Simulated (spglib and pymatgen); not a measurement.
## CsTi2(CuTe4)2: a form to analyse

```
CsTi2(CuTe4)2
1.0
   10.04286    -2.01627     0.00000
   10.04286     2.01627     0.00000
   -8.58792     0.00000    10.35461
Cs Ti Cu Te
1 2 2 8
Direct
  0.98949   0.98949   0.63122
  0.70340   0.70340   0.19752
  0.29795   0.29795   0.80749
  0.75924   0.75924   0.93467
  0.24162   0.24162   0.06387
  0.63146   0.63146   0.94851
  0.37047   0.37047   0.05586
  0.67679   0.67679   0.68770
  0.32401   0.32401   0.30941
  0.91879   0.91879   0.85338
  0.08166   0.08166   0.15141
  0.68887   0.68887   0.39821
  0.30574   0.30574   0.59754
```

Question: Compute the reciprocal basis b1, b2, b3 (a_i·b_j = 2π δ_ij).

Answer: rows in 1/Å:
```
 0.3128  -1.5581   0.2594
 0.3128   1.5581   0.2594
 0.0000   0.0000   0.6068
```

Zone volume 0.5915 Å⁻³.

Question: Reduce the Γ-centred 11×11×5 Monkhorst–Pack mesh by symmetry and time reversal: how many points are left?

Answer: 168 of 605.

Coordinates from mp-1228812 of the Materials Project (computed, not measured). Worked out with spglib and pymatgen to 0.01 Å.
